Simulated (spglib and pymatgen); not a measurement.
# Rb(PIr)$_{2}$ in I4/mmm

```cif
data_Ir4P4Rb2
_chemical_formula_sum 'Rb2 P4 Ir4'
_space_group_name_H-M_alt 'I4/mmm'
_space_group_IT_number 139
_space_group_name_Hall '-I 4 2'
_cell_length_a 3.94244
_cell_length_b 3.94244
_cell_length_c 13.72227
_cell_angle_alpha 90.000
_cell_angle_beta 90.000
_cell_angle_gamma 90.000
loop_
_atom_site_label
_atom_site_type_symbol
_atom_site_symmetry_multiplicity
_atom_site_Wyckoff_symbol
_atom_site_fract_x
_atom_site_fract_y
_atom_site_fract_z
_atom_site_occupancy
Rb1 Rb 2 a 0.00000 0.00000 0.00000 1
P1 P 4 e 0.00000 0.00000 0.34264 1
Ir1 Ir 4 d 0.00000 0.50000 0.25000 1
```

Problem. What layers does a cut along (100) meet, and what is the surface unit cell?

Solution. Surface mesh 3.942 Å × 13.722 Å, angle 90.0°, area 54.10 Å². The stacking repeats (up to a lateral shift) every 1.971 Å. Layers (atoms within 0.1 Å grouped), per mesh:

| layer | height (Å) | atoms | gap to next (Å) |
|---|---|---|---|
| 1 | 0.00 | Ir2 P2 Rb | 1.97 |

Coordinates from mp-1206529 of the Materials Project (computed, not measured). Worked out with spglib and pymatgen to 0.01 Å.
